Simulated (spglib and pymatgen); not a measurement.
## LiTaSiO5 in P2₁/c

```cif
data_Li4O20Si4Ta4
_chemical_formula_sum 'Li4 Ta4 Si4 O20'
_space_group_name_H-M_alt 'P21/c'
_space_group_IT_number 14
_space_group_name_Hall '-P 2ybc'
_cell_length_a 7.44972
_cell_length_b 7.88455
_cell_length_c 7.47260
_cell_angle_alpha 90.000
_cell_angle_beta 119.464
_cell_angle_gamma 90.000
loop_
_atom_site_label
_atom_site_type_symbol
_atom_site_symmetry_multiplicity
_atom_site_Wyckoff_symbol
_atom_site_fract_x
_atom_site_fract_y
_atom_site_fract_z
_atom_site_occupancy
Li1 Li 4 e 0.24810 0.06680 0.19090 1
Ta1 Ta 4 e 0.74810 0.26010 0.00700 1
Si1 Si 4 e 0.25040 0.38940 0.25950 1
O1 O 4 e 0.44220 0.25670 0.35330 1
O2 O 4 e 0.24900 0.82830 0.24750 1
O3 O 4 e 0.05530 0.26080 0.14780 1
O4 O 4 e 0.26400 0.51180 0.09140 1
O5 O 4 e 0.75750 0.00730 0.06620 1
```

### Question
Decompose the zone-centre vibrations into irreducible representations and say which are IR or Raman active.

### Answer
Point group 2/m, 32 atoms in the primitive cell, 96 modes. Γ = 24Ag + 24Bg + 24Au + 24Bu. Acoustic: Au + 2Bu. IR active: 23Au + 22Bu. Raman active: 24Ag + 24Bg. Silent: none. (Labels as in phonopy's character tables, standard setting.)

The structure is the DFT-relaxed one (GGA, GGA+U or r2SCAN) of Materials Project entry mp-560297. By spglib and pymatgen, symprec 0.01 Å.
